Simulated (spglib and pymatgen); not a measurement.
Space group Fd-3m, origin choice 1 (No. 227); a = b = c = 7.173 Å, α = β = γ = 90.00°

| atom | site | symmetry | x | y | z |
|---|---|---|---|---|---|
| Y | 8b | -43m | 0.5000 | 0.5000 | 0.5000 |
| Co | 16c | .-3m | 0.1250 | 0.1250 | 0.1250 |

Problem. Which lines does a powder of this crystal give with Mo Kα radiation (λ = 0.71073 Å)?

Solution. Simulated powder pattern, Mo Kα, λ = 0.71073 Å (kinematic, ideal powder, no thermal factors, no anomalous dispersion; the 30 strongest lines at most, above 1 %, up to 2θ = 45°):

```csv
2θ (°),d (Å),I/Imax (%),hkl
16.11,2.536,40,(220)
18.91,2.163,100,(311)
19.76,2.071,28,(222)
28.09,1.464,16,(422)
29.83,1.380,34,(511)+(333)
32.55,1.268,27,(440)
36.52,1.134,7.2,(620)
37.91,1.094,11,(533)
38.37,1.081,9.2,(622)
43.52,0.959,8.0,(642)
44.73,0.934,18,(731)+(553)
```

Coordinates from mp-1294 of the Materials Project (computed, not measured). (spglib and pymatgen; tolerance 0.01 Å.)
